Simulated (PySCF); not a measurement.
Homolysis of single bonds, series Ge Br-H. All species are isolated molecules in the gas phase. Strings in code marks are SMILES.

Calculation: ωB97X-D3(BJ)/def2-TZVP // B3LYP-D3(BJ)/def2-SVP (PySCF). 

| species | highest occupied spin orbital (eV) | dipole moment (D) |
|---|---|---|
| whole molecule (`[Br][Ge]([Br])([Br])[Br]`) | – | 0.00 |
| whole molecule (`[GeH]([Br])([Br])[Br]`) | – | 1.24 |
| radical fragment (`[Br][GeH][Br]`) | [?] | 1.74 |
| radical fragment (`[GeH2][Br]`) | [?] | 1.88 |
| radical fragment (`[GeH3]`) | -8.52 | 0.07 |

Question: Some entries are withheld; supply them.

Answer: 
- radical fragment (`[Br][GeH][Br]`), highest occupied spin orbital (eV): -9.26
- radical fragment (`[GeH2][Br]`), highest occupied spin orbital (eV): -8.92
